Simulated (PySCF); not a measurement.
Gas-phase reaction: 3 BH2Cl → 2 BH + 2 H2 + BCl3

Energies from PySCF, thermal terms from the rigid-rotor harmonic-oscillator model, ideal gas at 1 bar. † marks an energy on the PBE0/def2-TZVP geometry and frequencies; other levels use their own. CCSD(T) freezes the core. 6-31G* has spherical d functions here. All species are closed-shell singlets. B3LYP is the form with VWN-RPA correlation. BH2Cl: computed as isolated molecules; such fragments, hydroxides, amides, oligomers or adducts are transient or little studied in the gas. CCSD(T) isn't extrapolated to the basis-set limit; its ΔH°(298 K) is 714.3 kJ in def2-SVP and 705.4 kJ in def2-TZVPP. The harmonic model lacks anharmonicity and excited electronic states, which grow with temperature; levels with a mode under 35 cm⁻¹ are left out.

ΔH° and ΔS° at 298 K: B3LYP/6-31G* 789 kJ, 191 J/K; B3LYP/def2-TZVP† 760 kJ, 191 J/K; BLYP/def2-TZVP† 740 kJ, 191 J/K; CCSD(T)/def2-SVP† 714 kJ, 191 J/K; CCSD(T)/def2-TZVPP† 705 kJ, 191 J/K.

Question: With the heat capacities included, give log10 K (1 bar) at 500, 1000, 1200, 1800, 2500 K from B3LYP/6-31G*, B3LYP/def2-TZVP†, BLYP/def2-TZVP†, CCSD(T)/def2-SVP†, CCSD(T)/def2-TZVPP†.

Answer: 
```
T (K)  B3LYP/6-31G*  B3LYP/def2-TZVP†  BLYP/def2-TZVP†  CCSD(T)/def2-SVP†  CCSD(T)/def2-TZVPP†
-----  ------------  ----------------  ---------------  -----------------  -------------------
500           -72.1             -69.1            -67.0              -64.3                -63.4
1000          -30.2             -28.7            -27.6              -26.3                -25.8
1200          -23.2             -21.9            -21.0              -19.9                -19.6
1800          -11.5             -10.7            -10.1               -9.3                 -9.1
2500           -5.0              -4.4             -4.0               -3.5                 -3.3
```
